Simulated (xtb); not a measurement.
C3H12BN, charge -1, doublet, at the geometry of the source list (a state made from the parent by changing its charge; the spin is typed, not shown lowest); xtb with GFN1-xTB.

Here is a job for xtb.
```
$ xtb mol.xyz --gfn 1 --chrg -1 --uhf 1 --hess --json

# file mol.xyz
17

B      0.73750000     1.03520000     0.98470000
H      1.90450000     0.92400000     0.77220000
H      0.32390000     2.11630000     0.70250000
H      0.44290000     0.70950000     2.09220000
C      0.28370000     0.31700000    -1.41040000
N     -0.02000000    -0.02810000    -0.02680000
C     -1.46080000     0.04080000     0.18640000
C      0.44840000    -1.38070000     0.25100000
H     -0.19710000    -0.37960000    -2.10670000
H      1.36090000     0.29130000    -1.56150000
H     -0.06310000     1.32760000    -1.61550000
H     -1.68590000    -0.21350000     1.22000000
H     -1.99290000    -0.64740000    -0.48030000
H     -1.80510000     1.05680000     0.00480000
H     -0.04610000    -2.11190000    -0.39860000
H      1.52390000    -1.43000000     0.09490000
H      0.24530000    -1.62730000     1.29110000
```

What the program printed (banner, timings and long lists left out):

```
   ID    Z sym.   atoms
    1    5 B      1
    2    1 H      2-4, 9-17
    3    6 C      5, 7, 8
    4    7 N      6

           -------------------------------------------------
          |                Calculation Setup                |
           -------------------------------------------------

           -------------------------------------------------
          |                 G F N 1 - x T B                 |
           -------------------------------------------------

          ...................................................
          :                      SETUP                      :
          :.................................................:
          :  # basis functions                  44          :
          :  # atomic orbitals                  44          :
          :  # shells                           34          :
          :  # electrons                        33          :
          :  # halogen bonds                     0          :
          :  max. iterations                   250          :
          :  Hamiltonian                  GFN1-xTB          :
          :  restarted?                      false          :
          :  GBSA solvation                  false          :
          :  PC potential                    false          :
          :  electronic temp.          300.0000000     K    :
          :  accuracy                    1.0000000          :
          :  -> integral cutoff          0.2500000E+02      :
          :  -> integral neglect         0.1000000E-07      :
          :  -> SCF convergence          0.1000000E-05 Eh   :
          :  -> wf. convergence          0.2000000E-04 e    :
          :  Broyden damping             0.4000000          :
          :  net charge                         -1          :
          :  unpaired electrons                  1          :
          ...................................................

 iter      E             dE          RMSdq      gap      omega  full diag
   1    -17.5114166 -0.175114E+02  0.750E+00    0.00       0.0  T
   2    -17.6129618 -0.101545E+00  0.448E+00    0.04       1.0  T
   3    -17.6124656  0.496206E-03  0.131E+00    0.01       1.0  T
   4    -17.6059624  0.650325E-02  0.547E-01    0.04       1.0  T
   5    -17.5642382  0.417242E-01  0.100E+00    0.26       1.0  T
   6    -17.5692280 -0.498980E-02  0.940E-01    0.24       1.0  T
   7    -17.6082651 -0.390371E-01  0.469E-01    0.03       1.0  T
   8    -17.6168355 -0.857043E-02  0.244E-01    0.03       1.0  T
   9    -17.6175158 -0.680305E-03  0.217E-01    0.01       1.0  T
  10    -17.6138324  0.368340E-02  0.327E-01    0.04       1.0  T
  11    -17.6201841 -0.635166E-02  0.365E-02    0.00       1.0  T
  12    -17.6202025 -0.184257E-04  0.306E-02    0.00       1.0  T
  13    -17.6202494 -0.469395E-04  0.122E-02    0.00       2.0  T
  14    -17.6202570 -0.760733E-05  0.324E-03    0.00       7.5  T
  15    -17.6202574 -0.407479E-06  0.173E-03    0.00      14.0  T
  16    -17.6202575 -0.389872E-07  0.151E-03    0.00      16.1  T
  17    -17.6202576 -0.127089E-06  0.377E-04    0.00      64.4  T
  18    -17.6202576 -0.557582E-08  0.218E-04    0.00     111.5  T
  19    -17.6202576 -0.275381E-08  0.153E-05    0.00    1590.4  T
  20    -17.6202576 -0.130846E-10  0.242E-06    0.00   10031.7  T

   *** convergence criteria satisfied after 20 iterations ***

         :::::::::::::::::::::::::::::::::::::::::::::::::::::
         ::                     SUMMARY                     ::
         :::::::::::::::::::::::::::::::::::::::::::::::::::::
         :: total energy             -17.409852660345 Eh    ::
         :: gradient norm              0.029543193942 Eh/a0 ::
         :: HOMO-LUMO gap              0.000029018616 eV    ::
         ::.................................................::
         :: SCC energy               -17.620257607415 Eh    ::
         :: -> electrostatic           0.101929319418 Eh    ::
         :: repulsion energy           0.216660849196 Eh    ::
         :: dispersion energy         -0.006255902126 Eh    ::
         :: halogen bond corr.         0.000000000000 Eh    ::
         :: add. restraining           0.000000000000 Eh    ::
         :: total charge              -1.000000000423 e     ::
         :::::::::::::::::::::::::::::::::::::::::::::::::::::

           -------------------------------------------------
          |                Numerical Hessian                |
           -------------------------------------------------
step length          :   0.00500
SCC accuracy         :   0.30000
Hessian scale factor :   1.00000
frozen atoms in %    :   0.00000    0
RMS gradient         :   0.02954 !! INCOMPLETELY OPTIMIZED GEOMETRY !!
estimated CPU  time      0.04 min

writing file <hessian>.

 projected vibrational frequencies (cm⁻¹)
eigval :       -0.00    -0.00     0.00     0.00     0.00     0.00
eigval :     -188.29   241.25   269.39   269.60   297.52   297.56
eigval :      404.95   405.00   412.77   656.88   889.53   898.01
eigval :      898.03  1012.44  1012.53  1043.85  1078.02  1078.07
eigval :     1169.33  1242.28  1242.32  1251.00  1271.71  1271.78
eigval :     1381.63  1381.65  1403.26  1416.36  1416.42  1472.84
eigval :     1478.92  1479.17  1479.17  2504.74  2504.88  2510.89
eigval :     2919.01  2926.63  2926.89  2984.31  2997.57  2997.96
eigval :     3029.48  3037.74  3038.10
           -------------------------------------------------
          |                Property Printout                |
           -------------------------------------------------

    * Orbital Energies and Occupations

         #    Occupation            Energy/Eh            Energy/eV
      -------------------------------------------------------------
         1        2.0000           -0.5955195             -16.2049
       ...           ...                  ...                  ...
         5        2.0000           -0.3922640             -10.6740
[...]
  17:  9.25  18:  3.54  19:  3.54  20:  5.99  21:  5.98  22:  2.95  23:  3.48  24:  3.48
  25:  2.65  26:  5.01  27:  4.99  28:  6.89  29:  6.00  30:  6.02  31:  2.97  32:  2.97
  33:  2.92  34:  1.83  35:  1.83  36:  1.58  37:  1.54  38:  1.60  39:  1.60  40:  1.96
  41:  1.96  42:  1.14  43:  1.60  44:  1.73  45:  1.73  46:  1.68  47:  1.99  48:  1.99
  49:  1.97  50:  1.55  51:  1.55
 IR intensities (km·mol⁻¹)
   1:  3.89   2:  9.89   3:  3.98   4: 16.31   5: 12.34   6:  1.85   7:  0.00   8:  0.00
   9:  0.05  10:  0.05  11:  7.92  12:  7.77  13: 21.52  14: 21.33  15:  9.83  16: 10.86
  17:  3.05  18: 22.92  19: 22.97  20: 22.37  21: 22.83  22:  0.00  23: 17.85  24: 17.93
  25:168.65  26: 10.54  27: 10.45  28:  0.03  29:  2.27  30:  2.27  31: 46.03  32: 46.01
  33: 29.65  34:248.10  35:248.36  36:  0.01  37: 10.90  38:  1.26  39:  1.02  40:103.95
  41:105.00  42: 65.70  43:617.45  44:  3.53  45:  3.77  46: 52.84  47:  2.85  48:  2.86
  49:  0.11  50: 65.23  51: 64.87
 Raman intensities (Ä⁴*amu⁻¹)
   1:  0.00   2:  0.00   3:  0.00   4:  0.00   5:  0.00   6:  0.00   7:  0.00   8:  0.00
   9:  0.00  10:  0.00  11:  0.00  12:  0.00  13:  0.00  14:  0.00  15:  0.00  16:  0.00
  17:  0.00  18:  0.00  19:  0.00  20:  0.00  21:  0.00  22:  0.00  23:  0.00  24:  0.00
  25:  0.00  26:  0.00  27:  0.00  28:  0.00  29:  0.00  30:  0.00  31:  0.00  32:  0.00
  33:  0.00  34:  0.00  35:  0.00  36:  0.00  37:  0.00  38:  0.00  39:  0.00  40:  0.00
  41:  0.00  42:  0.00  43:  0.00  44:  0.00  45:  0.00  46:  0.00  47:  0.00  48:  0.00
  49:  0.00  50:  0.00  51:  0.00
 output can be read by thermo (or use thermo option).
 writing <g98.out> molden fake output.
 recommended (thermochemical) frequency scaling factor: 1.0
           -------------------------------------------------
Refinement of some symmetry elements was terminated before convergence was reached.
Some symmetry elements may remain unidentified.
Molecule has the following symmetry elements: (C3) 3*(sigma)
It seems to be the C3v point group
          |             Thermodynamic Functions             |
           -------------------------------------------------

c3v symmetry found (for desy threshold:  0.10E+00) used in thermo

          ...................................................
          :                      SETUP                      :
          :.................................................:
          :  # frequencies                          44      :
          :  # imaginary freq.                       1      :
          :  linear?                             false      :
          :  only rotor calc.                    false      :
          :  symmetry                              c3v      :
          :  rotational number                       3      :
          :  scaling factor                  1.0000000      :
          :  rotor cutoff                   50.0000000 cm⁻¹ :
          :  imag. cutoff                  -20.0000000 cm⁻¹ :
          :.................................................:

    mode    ω/cm⁻¹     T·S(HO)/kcal·mol⁻¹    T·S(FR)/kcal·mol⁻¹   T·S(vib)
   ------------------------------------------------------------------------
       1    241.25    -0.53478 ( 99.82%)    -0.59013 (  0.18%)    -0.53488
       2    269.39    -0.47708 ( 99.88%)    -0.55747 (  0.12%)    -0.47718
       3    269.60    -0.47667 ( 99.88%)    -0.55724 (  0.12%)    -0.47677
       4    297.52    -0.42660 ( 99.92%)    -0.52806 (  0.08%)    -0.42668
       5    297.56    -0.42653 ( 99.92%)    -0.52802 (  0.08%)    -0.42661
   ------------------------------------------------------------------------

   temp. (K)  partition function   enthalpy   heat capacity  entropy
                                   cal/mol     cal/K/mol   cal/K/mol   J/K/mol
 298.15  VIB   8.55                 2364.480     18.985     12.197
         ROT  0.285E+05              888.752      2.981     23.368
         INT  0.244E+06             3253.233     21.966     35.565
         TR   0.603E+27             1481.254      4.968     38.760
         TOT                        4734.4868    26.9337    74.3254   310.9776

       T/K    H(0)-H(T)+PV         H(T)/Eh          T*S/Eh         G(T)/Eh
   ------------------------------------------------------------------------
    298.15    0.754488E-02    0.157679E+00    0.353144E-01    0.122365E+00
   ------------------------------------------------------------------------

         :::::::::::::::::::::::::::::::::::::::::::::::::::::
         ::                  THERMODYNAMIC                  ::
         :::::::::::::::::::::::::::::::::::::::::::::::::::::
         :: total free energy         -17.287487702321 Eh   ::
         ::.................................................::
         :: total energy              -17.409852660345 Eh   ::
         :: zero point energy           0.150134480678 Eh   ::
         :: G(RRHO) w/o ZPVE           -0.027769522654 Eh   ::
         :: G(RRHO) contrib.            0.122364958024 Eh   ::
         :::::::::::::::::::::::::::::::::::::::::::::::::::::
imag cut-off (cm-1) :    5.00
 found            1  significant imaginary frequency
 writing imag mode distorted coords to xtbhess.xyz
 for further optimization.

           -------------------------------------------------
          | TOTAL ENERGY              -17.409852660345 Eh   |
          | TOTAL ENTHALPY            -17.252173294748 Eh   |
          | TOTAL FREE ENERGY         -17.287487702321 Eh   |
          | GRADIENT NORM               0.029543195804 Eh/α |
          | HOMO-LUMO GAP               0.000028970020 eV   |
           -------------------------------------------------
########################################################################
[WARNING] Runtime exception occurred
-1- hessian_numhess: Hessian on incompletely optimized geometry!
########################################################################

normal termination of xtb
```
